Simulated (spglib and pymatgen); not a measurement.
A powder of Ti5CuBi3 is hexagonal.

Simulated powder pattern, Cu Kα1, λ = 1.54056 Å (kinematic, ideal powder, no thermal factors, no anomalous dispersion; the 18 strongest lines at most, above 1 %, up to 2θ = 90°):

| 2θ (°) | I/Imax (%) |
|---|---|
| 21.27 | 18 |
| 24.60 | 20 |
| 26.64 | 100 |
| 32.02 | 26 |
| 36.58 | 63 |
| 37.28 | 70 |
| 38.76 | 67 |
| 46.40 | 19 |
| 48.17 | 37 |
| 49.94 | 17 |
| 53.87 | 16 |
| 54.87 | 13 |
| 60.08 | 15 |
| 68.74 | 13 |
| 70.95 | 21 |
| 73.72 | 13 |
| 79.21 | 15 |
| 88.73 | 12 |

**Question.** Assign Miller indices and find the cell.

**Answer.** Centring P, a = b = 8.349 Å, c = 5.585 Å, α = β = 90.00°, γ = 120.00°. Lines: 21.27° (1 1 -2 0), 24.60° (2 0 -2 0), 26.64° (1 1 -2 1), 32.02° (0002), 36.58° (2 1 -3 1), 37.28° (3 0 -3 0), 38.76° (1 1 -2 2), 46.40° (2 2 -4 1), 48.17° (3 1 -4 1), 49.94° (3 0 -3 2), 53.87° (1 1 -2 3), 54.87° (2 2 -4 2), 60.08° (2 1 -3 3), 68.74° (3 1 -4 3), 70.95° (4 2 -6 1), 73.72° (5 0 -5 2), 79.21° (3 0 -3 4), 88.73° (4 2 -6 3). The structure behind the pattern has space group P6₃/mcm (No. 193); the lines alone need not fix it.

Coordinates from mp-1208323 of the Materials Project (computed, not measured). Worked out with spglib and pymatgen to 0.01 Å.
